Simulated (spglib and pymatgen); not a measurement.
Simulated powder pattern, Co Kα, λ = 1.79026 Å (kinematic, ideal powder, no thermal factors, no anomalous dispersion; the 14 strongest lines at most, above 1 %, up to 2θ = 90°):

```csv
2θ (°),I/Imax (%)
34.09,13
36.64,10
39.11,27
42.59,100
43.69,55
43.74,24
51.88,11
53.82,12
54.59,35
57.45,11
58.38,32
66.05,17
72.43,11
84.05,23
```

**Question.** Which structure gives this pattern?
A. Tb5Zr3(Ni4As3)4, P-62m (No. 189), a = b = 12.8202 Å, c = 3.9523 Å, α = β = 90.00°, γ = 120.00°
B. Y5Zr3(Ni4As3)4, P-62m (No. 189), a = b = 12.8368 Å, c = 3.9394 Å, α = β = 90.00°, γ = 120.00°
C. Dy5Zr3(Ni4As3)4, P-62m (No. 189), a = b = 12.7151 Å, c = 3.9041 Å, α = β = 90.00°, γ = 120.00°
D. Lu5Zr3(Ni4As3)4, P-62m (No. 189), a = b = 12.7306 Å, c = 3.8830 Å, α = β = 90.00°, γ = 120.00°

**Answer.** C, Dy5Zr3(Ni4As3)4, P-62m (No. 189), a = b = 12.7151 Å, c = 3.9041 Å, α = β = 90.00°, γ = 120.00°

Other candidates: Y5Zr3(Ni4As3)4, DFT-relaxed, Materials Project mp-1203300; Lu5Zr3(Ni4As3)4, DFT-relaxed, Materials Project mp-1196994; Tb5Zr3(Ni4As3)4, DFT-relaxed, Materials Project mp-1201911.

The structure is the DFT-relaxed one (GGA, GGA+U or r2SCAN) of Materials Project entry mp-1198172. Worked out with spglib and pymatgen to 0.01 Å.
